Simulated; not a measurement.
Molecule: C$_{6}$H$_{12}$N (charge 0, doublet). It need not be the lowest isomer of its formula. SMILES: C1(CCCCC1)[NH]
Structure (B3LYP-D3(BJ)/def2-TZVP minimum search):
```
C
H 1 1.0964
N 1 1.4366 2 107.66
H 3 1.0284 1 106.55 2 -180.00
C 1 1.5422 2 108.01 3 120.68
H 5 1.0915 1 109.40 2 -61.72
H 5 1.0962 6 107.11 1 117.44
C 5 1.5294 6 110.75 7 119.60
H 8 1.0926 5 109.68 6 -59.44
H 8 1.0951 9 106.54 5 -118.04
C 8 1.5291 9 110.37 10 -118.62
H 11 1.0925 8 110.24 9 60.59
H 11 1.0958 12 106.62 8 118.36
C 11 1.5291 12 110.24 13 118.36
H 14 1.0926 11 110.37 12 -60.59
H 14 1.0951 15 106.54 11 -118.62
C 14 1.5294 15 109.68 16 -118.04
H 17 1.0915 14 110.75 15 59.44
H 17 1.0962 18 107.11 1 -117.44
```
Charge 0, spin multiplicity 2.


Quantity: enthalpy of formation at 298 K (from the atomisation energy, B3LYP-D3(BJ)/def2-TZVP harmonic zero-point and thermal terms from the program, and the atoms' enthalpies of formation in the G2/97 table; no spin-orbit terms, and no core term in the frozen-core levels), in kcal/mol. Cores are frozen in the correlated levels unless marked. UHF or UKS for open shells. Spin-orbit coupling is left out. No relativistic terms. The coupled-cluster limit lacks core correlation, which all-electron functionals hold. Basis-set limits of correlation are two-point, X^-3; Hartree-Fock from the larger set. The bracket is a focal-point correction in the basis named.

```tsv
level	program	enthalpy of formation at 298 K (kcal/mol)	minus last row
HF/cc-pVDZ	unnamed code	513.2	486.4
BLYP-D3(BJ)/def2-TZVPD	unnamed code + dftd3	31.5	4.7
revPBE-D3(BJ)/def2-TZVPD	unnamed code + dftd3	27.9	1.1
BHLYP-D3(BJ)/def2-TZVPD	unnamed code + dftd3	64.3	37.5
BHLYP-D4/def2-TZVPD	unnamed code + dftd4	67.0	40.2
r2SCANh/def2-TZVPD	unnamed code	30.3	3.5
HSE06/def2-TZVPD	unnamed code	12.4	-14.4
B2PLYP-D4/def2-TZVPD	unnamed code + dftd4	42.2	15.4
MP2/STO-3G	unnamed code	1.9	-24.9
MP2/cc-pVTZ	unnamed code	50.3	23.5
RI-MP2/cc-pVQZ	unnamed code	25.0	-1.8
SCS-MP2/6-31G	unnamed code	272.9	246.1
CCSD(T)/6-31G*	unnamed code	178.4	151.6
CCSD(T)/cc-pVTZ	unnamed code	69.3	42.5
RI-MP2/CBS(cc-pVTZ,cc-pVQZ)+[CCSD(T)-MP2]/cc-pVTZ	unnamed code	26.8	0.0
```
